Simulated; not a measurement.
# LiVH2OF5: paramagnetic NMR shifts

How far does V shift the 7Li, 19F and 1H resonances of LiVH2OF5 at 320 K?

Calculated with an electronic-structure code; DFT, PBEsol+U, plane-wave PAW, default files (PAW set soft_2), collinear spin, scalar-relativistic.

**1. Starting point**

The structure is monoclinic, space group C2 (No. 5). The conventional cell has a = 9.420 Å, b = 6.463 Å, c = 7.771 Å, α = 90.00°, β = 94.50°, γ = 90.00°. Nearest to V lie 5 F at 1.79 to 1.89 Å and 1 O at 2.04 Å. Nearest to V lie 5 F at 1.79 to 1.86 Å and 1 O at 2.04 Å. F has 1 V at 1.79 Å and 1 Li at 2.08 Å nearest. Nearest to F lie 1 H at 1.73 Å and 1 V at 1.89 Å and 1 Li at 2.00 Å. Nearest to F lie 1 V at 1.86 Å and 1 Li at 1.91 Å. Nearest to F lie 1 V at 1.79 Å. Farther neighbours and most contacts between anions are not listed.

The cell is a computed entry of the Materials Project; it need not be the form that is stable at ambient conditions. The atoms were relaxed beforehand at this level of theory at fixed cell, with all moments parallel.

**2. All moments parallel**

With all V moments parallel, the spin density at each nucleus is that of the fully magnetised paramagnet. A Hubbard U holds the open shell closer to the ion than the plain functional does, which changes how much spin reaches the ligands.

input.yaml reads:

```yaml
crystal:
  lattice:
    - [4.710218, -3.231736, 0.0]
    - [4.710218, 3.231736, 0.0]
    - [-0.609667, 0.0, 7.747219]
  atoms:
    - { symbol: V, position: [0.7645681097, 0.2354318903, 0.0], spin: 1.0 }
    - { symbol: V, position: [0.234445679, 0.765554321, 0.5], spin: 1.0 }
    - { symbol: F, position: [0.6450457194, 0.0313584538, 0.1022267072] }
    - { symbol: F, position: [0.6424728794, 0.154194476, 0.7811484016] }
    - { symbol: F, position: [0.0890258973, 0.5926185285, 0.6261972974] }
    - { symbol: F, position: [0.5113494173, 0.4886505827, 0.5] }
    - { symbol: F, position: [0.845805524, 0.3575271206, 0.2188515984] }
    - { symbol: F, position: [0.0832240415, 0.6888099962, 0.3003692564] }
    - { symbol: F, position: [0.4849177871, 0.5150822129, 0.0] }
    - { symbol: F, position: [0.9686415462, 0.3549542806, 0.8977732928] }
    - { symbol: F, position: [0.3111900038, 0.9167759585, 0.6996307436] }
    - { symbol: F, position: [0.4073814715, 0.9109741027, 0.3738027026] }
    - { symbol: O, position: [0.9194891982, 0.0805108018, 0.5] }
    - { symbol: O, position: [0.0808756869, 0.9191243131, 0.0] }
    - { symbol: Li, position: [0.2688890928, 0.2879979117, 0.7395645163] }
    - { symbol: Li, position: [0.7120020883, 0.7311109072, 0.2604354837] }
    - { symbol: H, position: [0.7970238971, 0.1316448216, 0.5928486946] }
    - { symbol: H, position: [0.8683551784, 0.2029761029, 0.4071513054] }
    - { symbol: H, position: [0.132863564, 0.798045782, 0.0918990497] }
    - { symbol: H, position: [0.201954218, 0.867136436, 0.9081009503] }
magnetization:
  spin_polarized: true
kpoints:
  mp_grid: { grid: [4, 4, 3] }
scf:
  lower_state_search: "off"
  occupations: { method: fermi_dirac, width: 0.02 }
hamiltonian:
  xc: pbesol
  hubbard: [{ species: V, l: d, u_eff: 3.25 }]
output:
  efg:
    contact_densities: true
    quadrupole_moments_barn: { V: -0.052, O: -0.02558, Li: -0.0401, H: 0.00285783 }
  forces: false
  write_density: true
  write_potential: true
  elf: true
  volumetric_format: npy
```

On the command line:

```
dft run input.yaml --threads 4 --pin off --max-ram 16384MiB --backend cpu --events-out ev --progress --plain --runs-dir out
```

Numbers of over 12 decimals in the logs are rounded to 6 here.

The program printed:

```text
[a pick of lines, long numbers rounded; other set-up, energy and force rows are left out]
Functional definition: PBEsol
Crystal: 20 atoms, lattice volume = 235.859 Å³
Basis set: ecut = 420 eV, 4625 PW (Γ)
Symmetry: 2 space group operations
Magnetic group: BNS 5.13 (UNI 20), of the structure as read, at distance tolerance 6.2e-5 Å
k-points: 17 of 48 (time reversal used)
Functional: x = pbesol(κ = 0.804, μ = 0.123457), c = pbesol(β = 0.046)
SCF iter   1: F=—  HF=-15397.330094 eV  |F-HF|=—  |Δ(HF+E_count)|=         —  Δρ=1.89e-1 (↑1.89e-1 ↓1.65e-1)  dr2=3.86e2  dr2_m=8.68e-1  M=2.697 μB ∫|m|=3.930 μB  β_m=1.00  ethr=3.10e-3  ⟨swp⟩=6.1  Hψ=10241  notcnv=0  defer=127
preconditioner: auto → Kerker (q_TF=auto, 2.431 Å⁻¹)  [metal: Δε(μ)=0.002 eV  Ē_g=14.138 eV  σ=0.020 eV  W_gap=0.02  n_scr=56 (ndim 8)  ℏωp=23.9 eV  f_vac=0.131  D(μ)=20.66/eV (n_scr^D=256)]
SCF iter   2: F=—  HF=-15379.653958 eV  |F-HF|=—  |Δ(HF+E_count)|=    1.77e1  Δρ=7.89e-2 (↑7.89e-2 ↓6.36e-2)  dr2=3.17e1  dr2_m=8.74e-1  M=2.000 μB ∫|m|=2.344 μB  β_m=0.30  ethr=3.10e-3  ⟨swp⟩=4.0  Hψ=7308  notcnv=0  defer=366
preconditioner: auto → Resta (q_TF=auto, 2.431 Å⁻¹)  ε∞=4.0  [insulator: Δε(μ)=0.056 eV  Ē_g=12.071 eV  σ=0.020 eV  W_gap=0.60  n_scr=56 (ndim 8)  ℏωp=20.8 eV  f_vac=0.113  D(μ)=8.28/eV (n_scr^D=62)  ε∞_Penn≈4.0]
SCF iter   3: F=—  HF=-15374.684047 eV  |F-HF|=—  |Δ(HF+E_count)|=    4.97e0  Δρ=4.60e-2 (↑4.60e-2 ↓3.48e-2)  dr2=1.03e1  dr2_m=4.95e-1  M=2.000 μB ∫|m|=2.426 μB  β_m=0.30  ethr=3.10e-3  ⟨swp⟩=3.0  Hψ=5408  notcnv=0  defer=463
SCF iter   4: F=—  HF=-15373.185399 eV  |F-HF|=—  |Δ(HF+E_count)|=    1.50e0  Δρ=1.89e-2 (↑1.89e-2 ↓1.68e-2)  dr2=1.38e0  dr2_m=2.36e-1  M=2.000 μB ∫|m|=2.567 μB  β_m=1.00  ethr=3.10e-3  ⟨swp⟩=3.0  Hψ=5479  notcnv=0  defer=471
SCF iter   5: F=—  HF=-15373.330283 eV  |F-HF|=—  |Δ(HF+E_count)|=   1.45e-1  Δρ=7.50e-3 (↑7.50e-3 ↓7.37e-3)  dr2=3.31e-1  dr2_m=3.34e-3  M=2.000 μB ∫|m|=2.521 μB  β_m=0.30  ethr=1.17e-3  ⟨swp⟩=2.0  Hψ=3398  notcnv=0  defer=471
SCF iter   6: F=—  HF=-15373.481125 eV  |F-HF|=—  |Δ(HF+E_count)|=   1.51e-1  Δρ=3.91e-3 (↑3.91e-3 ↓2.85e-3)  dr2=1.23e-1  dr2_m=3.31e-3  M=2.000 μB ∫|m|=2.466 μB  β_m=0.30  ethr=2.81e-4  ⟨swp⟩=2.1  Hψ=3788  notcnv=0  defer=471
SCF iter   7: F=—  HF=-15373.552126 eV  |F-HF|=—  |Δ(HF+E_count)|=   7.10e-2  Δρ=1.96e-3 (↑1.96e-3 ↓1.69e-3)  dr2=3.34e-2  dr2_m=1.97e-3  M=2.000 μB ∫|m|=2.449 μB  β_m=0.53  ethr=1.04e-4  ⟨swp⟩=2.1  Hψ=3108  notcnv=0  defer=471
SCF iter   8: F=—  HF=-15373.642072 eV  |F-HF|=—  |Δ(HF+E_count)|=   8.99e-2  Δρ=2.36e-3 (↑2.36e-3 ↓1.17e-3)  dr2=3.32e-2  dr2_m=1.28e-3  M=2.000 μB ∫|m|=2.391 μB  β_m=0.51  ethr=2.83e-5  ⟨swp⟩=2.2  Hψ=4406  notcnv=0  defer=485
SCF iter   9: F=—  HF=-15373.650969 eV  |F-HF|=—  |Δ(HF+E_count)|=   8.90e-3  Δρ=6.68e-4 (↑4.78e-4 ↓6.68e-4)  dr2=2.26e-3  dr2_m=3.64e-4  M=2.000 μB ∫|m|=2.368 μB  β_m=0.76  ethr=2.81e-5  ⟨swp⟩=2.4  Hψ=3938  notcnv=0  defer=495
SCF iter  10: F=—  HF=-15373.654275 eV  |F-HF|=—  |Δ(HF+E_count)|=   3.31e-3  Δρ=4.78e-4 (↑4.78e-4 ↓4.22e-4)  dr2=1.20e-3  dr2_m=6.36e-5  M=2.000 μB ∫|m|=2.352 μB  β_m=0.71  ethr=1.92e-6  ⟨swp⟩=2.0  Hψ=4374  notcnv=0  defer=509
[...]
SCF iter  14: F=—  HF=-15373.655565 eV  |F-HF|=—  |Δ(HF+E_count)|=   2.00e-4  Δρ=1.22e-4 (↑1.22e-4 ↓6.46e-5)  dr2=3.19e-5  dr2_m=6.85e-6  M=2.000 μB ∫|m|=2.344 μB  β_m=0.98  ethr=2.18e-8  ⟨swp⟩=2.6  Hψ=4506  notcnv=0  defer=509
SCF iter  15: F=—  HF=-15373.655720 eV  |F-HF|=—  |Δ(HF+E_count)|=   1.55e-4  Δρ=1.03e-4 (↑1.03e-4 ↓6.97e-5)  dr2=3.57e-5  dr2_m=3.03e-6  M=2.000 μB ∫|m|=2.343 μB  β_m=0.69  ethr=2.18e-8  ⟨swp⟩=2.6  Hψ=4594  notcnv=0  defer=509
SCF iter  16: F=—  HF=-15373.655794 eV  |F-HF|=—  |Δ(HF+E_count)|=   7.48e-5  Δρ=4.90e-5 (↑4.90e-5 ↓2.32e-5)  dr2=6.36e-6  dr2_m=1.19e-6  M=2.000 μB ∫|m|=2.342 μB  β_m=1.00  ethr=2.18e-8  ⟨swp⟩=2.4  Hψ=4420  notcnv=0  defer=509
SCF iter  17: F=—  HF=-15373.655813 eV  |F-HF|=—  |Δ(HF+E_count)|=   1.88e-5  Δρ=4.78e-5 (↑4.78e-5 ↓4.13e-5)  dr2=1.40e-5  dr2_m=5.19e-7  M=2.000 μB ∫|m|=2.342 μB  β_m=0.96  ethr=5.39e-9  ⟨swp⟩=2.7  Hψ=4362  notcnv=0  defer=509
SCF iter  18: F=—  HF=-15373.655816 eV  |F-HF|=—  |Δ(HF+E_count)|=   3.01e-6  Δρ=3.29e-5 (↑3.29e-5 ↓1.97e-5)  dr2=4.72e-6  dr2_m=3.07e-7  M=2.000 μB ∫|m|=2.342 μB  β_m=0.95  ethr=5.39e-9  ⟨swp⟩=2.0  Hψ=4236  notcnv=0  defer=509
SCF iter  19: F=—  HF=-15373.655818 eV  |F-HF|=—  |Δ(HF+E_count)|=   1.66e-6  Δρ=2.78e-5 (↑2.78e-5 ↓2.15e-5)  dr2=3.42e-6  dr2_m=2.18e-7  M=2.000 μB ∫|m|=2.341 μB  β_m=0.97  ethr=4.00e-9  ⟨swp⟩=2.0  Hψ=4199  notcnv=0  defer=509
SCF iter  20: F=—  HF=-15373.655819 eV  |F-HF|=—  |Δ(HF+E_count)|=   1.53e-6  Δρ=2.38e-5 (↑2.38e-5 ↓1.75e-5)  dr2=2.02e-6  dr2_m=1.50e-7  M=2.000 μB ∫|m|=2.341 μB  β_m=0.98  ethr=2.90e-9  ⟨swp⟩=2.0  Hψ=3944  notcnv=0  defer=509
SCF iter  21: F=—  HF=-15373.655821 eV  |F-HF|=—  |Δ(HF+E_count)|=   1.76e-6  Δρ=2.18e-5 (↑2.18e-5 ↓1.74e-5)  dr2=1.98e-6  dr2_m=9.44e-8  M=2.000 μB ∫|m|=2.342 μB  β_m=0.88  ethr=1.71e-9  ⟨swp⟩=2.0  Hψ=4113  notcnv=0  defer=509
SCF iter  22: F=—  HF=-15373.655823 eV  |F-HF|=—  |Δ(HF+E_count)|=   1.43e-6  Δρ=1.30e-5 (↑1.30e-5 ↓1.12e-5)  dr2=8.22e-7  dr2_m=2.46e-8  M=2.000 μB ∫|m|=2.341 μB  β_m=0.75  ethr=1.67e-9  ⟨swp⟩=2.0  Hψ=4215  notcnv=0  defer=509
[...]
electrostatic potential = -2680.146521 V   contact ρ = 65847.895983 e/Å³   contact ρ_s (e/Å³): all electrons -0.909496, valence +0.899215
  atom   2  V  V_zz =   +11.183535   η = 0.1210   by run symmetry: allowed   C_q = -14.0617 MHz
            electrostatic potential = -2680.218430 V   contact ρ = 65848.027672 e/Å³   contact ρ_s (e/Å³): all electrons -0.846226, valence +0.951835
  atom   3  F  V_zz =    +7.323574   η = 0.2068   by run symmetry: allowed
            electrostatic potential = -732.146511 V   contact ρ = 3110.256643 e/Å³   contact ρ_s (e/Å³): all electrons -0.009179, valence -0.058651
  atom   4  F  V_zz =    +7.936120   η = 0.7685   by run symmetry: allowed
            electrostatic potential = -732.644618 V   contact ρ = 3109.513168 e/Å³   contact ρ_s (e/Å³): all electrons -0.005060, valence +0.011707
  atom   5  F  V_zz =    +7.524235   η = 0.5197   by run symmetry: allowed
            electrostatic potential = -732.821879 V   contact ρ = 3109.638384 e/Å³   contact ρ_s (e/Å³): all electrons -0.008174, valence +0.010119
  atom   6  F  V_zz =    +8.184633   η = 0.9777   by run symmetry: allowed
            electrostatic potential = -732.781703 V   contact ρ = 3110.591487 e/Å³   contact ρ_s (e/Å³): all electrons -0.015210, valence -0.000784
  atom   7  F  V_zz =    +7.936120   η = 0.7685   by run symmetry: allowed
            electrostatic potential = -732.644618 V   contact ρ = 3109.513168 e/Å³   contact ρ_s (e/Å³): all electrons -0.005060, valence +0.011707
  atom   8  F  V_zz =    +7.299293   η = 0.4118   by run symmetry: allowed
            electrostatic potential = -732.141380 V   contact ρ = 3109.940489 e/Å³   contact ρ_s (e/Å³): all electrons -0.004204, valence -0.038291
  atom   9  F  V_zz =    +8.112638   η = 0.8647   by run symmetry: allowed
            electrostatic potential = -732.615718 V   contact ρ = 3110.355479 e/Å³   contact ρ_s (e/Å³): all electrons -0.017246, valence -0.003278
  atom  10  F  V_zz =    +7.323574   η = 0.2068   by run symmetry: allowed
            electrostatic potential = -732.146511 V   contact ρ = 3110.256643 e/Å³   contact ρ_s (e/Å³): all electrons -0.009179, valence -0.058651
  atom  11  F  V_zz =    +7.299293   η = 0.4118   by run symmetry: allowed
            electrostatic potential = -732.141380 V   contact ρ = 3109.940489 e/Å³   contact ρ_s (e/Å³): all electrons -0.004204, valence -0.038291
  atom  12  F  V_zz =    +7.524235   η = 0.5197   by run symmetry: allowed
            electrostatic potential = -732.821879 V   contact ρ = 3109.638384 e/Å³   contact ρ_s (e/Å³): all electrons -0.008174, valence +0.010119
  atom  13  O  V_zz =   -14.402089   η = 0.5592   by run symmetry: allowed   C_q = +8.9080 MHz
            electrostatic potential = -615.186874 V   contact ρ = 2139.444347 e/Å³   contact ρ_s (e/Å³): all electrons -0.102931, valence -0.112626
  atom  14  O  V_zz =   -15.963849   η = 0.5221   by run symmetry: allowed   C_q = +9.8740 MHz
            electrostatic potential = -615.160888 V   contact ρ = 2139.388926 e/Å³   contact ρ_s (e/Å³): all electrons -0.093802, valence -0.083143
  atom  15  Li V_zz =    -0.172964   η = 0.9922   by run symmetry: allowed   C_q = +0.1677 MHz
            electrostatic potential = -163.932738 V   contact ρ = 92.833929 e/Å³   contact ρ_s (e/Å³): all electrons +0.006372, valence +0.006297
  atom  16  Li V_zz =    -0.172964   η = 0.9922   by run symmetry: allowed   C_q = +0.1677 MHz
            electrostatic potential = -163.932738 V   contact ρ = 92.833929 e/Å³   contact ρ_s (e/Å³): all electrons +0.006372, valence +0.006297
  atom  17  H  V_zz =    +3.230039   η = 0.1194   by run symmetry: allowed   C_q = +0.2232 MHz
            electrostatic potential = -33.675382 V   contact ρ = 2.679197 e/Å³   contact ρ_s (e/Å³): all electrons +0.009552, valence +0.009558
  atom  18  H  V_zz =    +3.230039   η = 0.1194   by run symmetry: allowed   C_q = +0.2232 MHz
            electrostatic potential = -33.675382 V   contact ρ = 2.679197 e/Å³   contact ρ_s (e/Å³): all electrons +0.009552, valence +0.009558
  atom  19  H  V_zz =    +3.635620   η = 0.1271   by run symmetry: allowed   C_q = +0.2512 MHz
            electrostatic potential = -33.625456 V   contact ρ = 2.769516 e/Å³   contact ρ_s (e/Å³): all electrons +0.002530, valence +0.002530
  atom  20  H  V_zz =    +3.635620   η = 0.1271   by run symmetry: allowed   C_q = +0.2512 MHz
            electrostatic potential = -33.625456 V   contact ρ = 2.769516 e/Å³   contact ρ_s (e/Å³): all electrons +0.002530, valence +0.002530
--- Band table (eV; the first three rows and the last of 34) ---
  k-point 0 ↑: bands = ["-64.6219", "-64.5580", "-41.7677", "-41.7676", "-38.9133", "-38.8231", "-38.3747", "-38.3693", "-38.3238", "-38.3137", "-21.4039", "-21.2529", "-20.9601", "-20.8285", "-20.7733", "-20.6244", "-20.5069", "-20.4734", "-20.3261", "-20.2524", "-18.3682", "-18.2245", "-6.7844", "-6.5909", "-4.9724", "-4.8948", "-4.5502", "-4.4282", "-3.8738", "-3.7590", "-3.7314", "-3.6160", "-3.4999", "-3.4860",  [...]
  k-point 1 ↑: bands = ["-64.6219", "-64.5580", "-41.7677", "-41.7676", "-38.9133", "-38.8231", "-38.3747", "-38.3693", "-38.3238", "-38.3137", "-21.3682", "-21.2929", "-20.9585", "-20.8331", "-20.7538", "-20.6320", "-20.5042", "-20.4904", "-20.3191", "-20.2533", "-18.3655", "-18.2221", "-6.7956", "-6.6379", "-4.9296", "-4.8694", "-4.5292", "-4.3777", "-3.9459", "-3.8456", "-3.7414", "-3.6819", "-3.5306", "-3.3852",  [...]
  k-point 2 ↑: bands = ["-64.6219", "-64.5580", "-41.7677", "-41.7675", "-38.9133", "-38.8230", "-38.3747", "-38.3694", "-38.3238", "-38.3137", "-21.3841", "-21.2653", "-20.9617", "-20.8318", "-20.7711", "-20.6149", "-20.5025", "-20.4756", "-20.3255", "-20.2542", "-18.3852", "-18.2398", "-6.7944", "-6.5970", "-4.7612", "-4.6780", "-4.5307", "-4.3976", "-3.8845", "-3.7513", "-3.7101", "-3.6476", "-3.5351", "-3.4719",  [...]
  k-point 16 ↓: bands = ["-63.6048", "-63.5476", "-41.7659", "-41.7658", "-38.4818", "-38.3947", "-37.0977", "-37.0902", "-37.0582", "-37.0429", "-21.3516", "-21.3212", "-20.9832", "-20.8766", "-20.7530", "-20.5966", "-20.4708", "-20.4577", "-20.2983", "-20.2234", "-18.3538", "-18.2205", "-6.7566", "-6.5856", "-4.8626", "-4.7835", "-4.4572", "-4.2605", "-3.6735", "-3.6374", "-3.4250", "-3.3816", "-3.2185", "-3.0981", [...]
Occupation matrices written to <dir>
[key lines of the parts left out:]
SCF converged after 23 iterations
Magnetization: 2.0000 μB (60.0000 up, 58.0000 down)
Free energy (F): -15373.655823 eV
Fermi energy:    1.930605 eV
```

Run time: 47 s. Hardware: 4 threads of Arm Neoverse V1, shared host; peak memory 1 GiB.

The cell holds 2.00 μB on 2 V, so S = 0.50. The contact field is B = (2μ₀/3) μB ρ_s, 7.769 T for 1 e/Å³, and A_iso = γB/(2πS) sums over all ions. The valence part leaves out the polarisation of the shells that the files keep in the core (H has none; for Li and Na most or all inner electrons count as valence):

| site | atom | atoms in cell | links to V | field (T) | valence part (T) | A_iso (MHz) |
| --- | --- | --- | --- | --- | --- | --- |
| Li | 15 | 2 | 4 V through links of 116 to 125° (2), 127° (1) and 149° (1) | 0.0495 | 0.0489 | 1.64 |
| F(1) | 3 | 2 | bonded to 1 V at 1.79 Å | -0.0713 | -0.456 | -5.72 |
| F(2) | 4 | 2 | bonded to 1 V at 1.89 Å | -0.0393 | 0.0910 | -3.15 |
| F(3) | 5 | 2 | bonded to 1 V at 1.86 Å | -0.0635 | 0.0786 | -5.09 |
| F(4) | 6 | 1 | bonded to 1 V at 1.79 Å | -0.118 | -0.00609 | -9.47 |
| F(5) | 8 | 2 | bonded to 1 V at 1.83 Å | -0.0327 | -0.297 | -2.62 |
| F(6) | 9 | 1 | bonded to 1 V at 1.81 Å | -0.134 | -0.0255 | -10.7 |
| H(1) | 17 | 2 | 1 V through links of 124° (1) | 0.0742 | 0.0743 | 6.32 |
| H(2) | 19 | 2 | 1 V through links of 125° (1) | 0.0197 | 0.0197 | 1.67 |
| O(1) | 13 | 1 | bonded to 1 V at 2.04 Å | -0.800 | -0.875 | 9.24 |
| O(2) | 14 | 1 | bonded to 1 V at 2.04 Å | -0.729 | -0.646 | 8.42 |

Spin density in the bc plane of the conventional cell at fractional x = 0.000, with atoms of V and F and O within 0.2 Å of it.

Ten even steps from '_' (0.0 e/Å³) to '@' (1.3 e/Å³), each cell a mean:
```
____::**##**..______________________
____..::..::..______________________
____________________________________
____________________________________
____________________________________
____________________________________
____________________________________
____________________________________
________________________........____
________________________--****--____
________________________::%%%%--____
________________________::----::____
____________________________________
____________________________________
____________________________________
____________________________________
____________________________________
____________________________________
______..__..________________________
____::==--++..______________________
____..**@@**..______________________
```
Columns run along b (6.5 Å), rows up along c (7.8 Å), edges of the conventional cell, whose origin can differ from the input's. Atoms in or near the plane, at fractional coordinates: V at (0.24, 0.00), V at (0.77, 0.50), F at (0.49, 0.50), F at (0.52, 0.00), O at (0.08, 0.50), O at (0.92, 0.00).

[end of part 1 of 2]

[Logs are printed without paths, hosts, clocks, repeated set-up lines and the standing remarks that a program may print on its own settings, such as how far it seeks lower states.]

[Hosts, paths, dates, database ids (printed as entryN), source tags and the programs' standing remarks are cut or masked in the printed files.]
